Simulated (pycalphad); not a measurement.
CALPHAD calculation (pycalphad, COST 507 light-alloy database (1999)), 1 atm. The database dates from 1999; later assessments differ in places, in temperatures and in the compounds included. Diffusion is slow at the low end, where real alloys seldom reach equilibrium.

Molar enthalpy of Zn-13.15Mg (at.%) in equilibrium (SER reference):

| T (K) | H (kJ/mol) | phases |
|---|---|---|
| 1150 | 29.82 | liquid |
| 1100 | 28.20 | liquid |
| 1050 | 26.56 | liquid |
| 1000 | 24.90 | liquid |
| 950 | 23.22 | liquid |
| 900 | 21.51 | liquid |
| 850 | 19.79 | liquid |
| 800 | 18.05 | liquid |
| 775 | 17.17 | liquid |
| 750 | 16.29 | liquid |
| 700 | 13.44 | liquid + LAVES_C14 |
| 650 | 6.99 | MG2ZN11 + liquid |
| 625 | 3.96 | MG2ZN11 + hcp (Zn) |
| 600 | 3.25 | MG2ZN11 + hcp (Zn) |
| 550 | 1.83 | MG2ZN11 + hcp (Zn) |
| 500 | 0.45 | MG2ZN11 + hcp (Zn) |
| 450 | -0.90 | MG2ZN11 + hcp (Zn) |
| 400 | -2.23 | MG2ZN11 + hcp (Zn) |
| 350 | -3.53 | MG2ZN11 + hcp (Zn) |

Cooling from 750 K to 625 K, across the freezing range, releases 12.3 kJ/mol, or 206 J/g. The slope is 35 J/(mol K) in the liquid and 29 J/(mol K) just below the solidus, where it includes any heat of precipitation. Liquidus 739 K, solidus 640 K. Changes were sought between steps of 25 K, so a narrower field can be missed.

Database names, with the compositions (at.%) that they take in these runs: LAVES_C14: Zn 67 Mg 33; MG2ZN11: Zn 85 Mg 15.
